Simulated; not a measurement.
# Convergence series on InP (F-43m, 2 atoms in the cell)

```yaml
crystal:
  lattice:
    - [0.00000, 2.91153, 2.91153]
    - [2.91153, 0.00000, 2.91153]
    - [2.91153, 2.91153, 0.00000]
  atoms:
    - { symbol: In, position: [0.00000, 0.00000, 0.00000] }
    - { symbol: P, position: [0.25000, 0.25000, 0.25000] }
```

Computed with PBE0 (plane waves, PAW).

The starting cell comes from a database of computed structures (which also holds hypothetical and non-ambient phases and stackings), without a prior relaxation at this level. Its lattice was rescaled by a random factor within 2.5 % of one. The program's pressure includes its estimate of the finite-basis (Pulay) stress.

Held fixed: basis.ecutwfc = 420 eV; hamiltonian.xc = pbe0; hamiltonian.pseudopotentials = {kind: paw}, with the files named one by one; scf.occupations.method = gaussian; scf.occupations.width = 0.02 eV.

ΔF is the free energy per atom less that of the last row (9 9 9).

The series runs over kpoints.mp_grid.grid = 5 5 5; 6 6 6; 7 7 7; 8 8 8; 9 9 9.

Task: From which setting on does the energy stay within 2 meV/atom of the last one?

Result: From kpoints.mp_grid.grid = 7 7 7 on; the one before it is off by 4.1 meV/atom.

| kpoints.mp_grid.grid | ΔF (meV/atom) | pressure (GPa) | gap on the mesh (eV) | k-points | rough core time (s) |
|---|---|---|---|---|---|
| 5 5 5 | 13.2 | 2.90 | 2.268 | 10 | 20 |
| 6 6 6 | 4.1 | 2.85 | 2.237 | 16 | 40 |
| 7 7 7 | 1.28 | 2.84 | 2.219 | 20 | 60 |
| 8 8 8 | 0.33 | 2.84 | 2.207 | 29 | 90 |
| 9 9 9 | 0.00 | 2.84 | 2.200 | 35 | 100 |

Gaps are taken between levels on the mesh.

Keys are those of the program.
